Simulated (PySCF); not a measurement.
Gas-phase reaction: 2 NH2 + SiH3 ⇌ SiH2(NH2)2 + H

Method: PySCF energies plus ideal-gas RRHO corrections (1 bar). † marks an energy on the PBE0/def2-TZVP geometry and frequencies; other levels use their own. MP2 freezes the core. 6-31G* has spherical d functions here. Open shells (unrestricted): NH2 (multiplicity 2), SiH3 (multiplicity 2), H (multiplicity 2); the rest are closed-shell singlets. No R ln 2 is added for the mirror-image form of SiH2(NH2)2. SiH2(NH2)2: computed as isolated molecules; such fragments, hydroxides, amides, oligomers or adducts are transient or little studied in the gas. MP2 isn't extrapolated to the basis-set limit; its ΔH°(298 K) is -499.2 kJ in def2-SVP and -538.9 kJ in def2-TZVPP. The harmonic model lacks anharmonicity and excited electronic states, which grow with temperature; levels with a mode under 35 cm⁻¹ are left out. Internal rotation in SiH2(NH2)2 is treated as a harmonic vibration of one conformer, which makes the entropy rough.

```csv
level,"ΔE electronic, kJ","ΔH°(298 K), kJ","ΔS°(298 K), J/K","ΔG°(1200 K), kJ"
HF/6-31G*,-336,-317,-204,-84
HF/def2-TZVP†,-356,-338,-202,-108
M06-2X/def2-TZVP†,-534,-515,-202,-286
MP2/def2-TZVPP†,-558,-539,-202,-310
PBE/def2-TZVP†,-503,-484,-202,-255
PBE0/def2-SVP†,-493,-474,-202,-244
PBE0/def2-TZVP,-497,-479,-202,-249
r2SCAN/def2-TZVP†,-480,-461,-202,-232
ωB97M-V/def2-TZVP†,-528,-509,-202,-280
```
ΔH° is lowest at MP2/def2-TZVPP† and highest at HF/6-31G*. No reference value is set beside these.
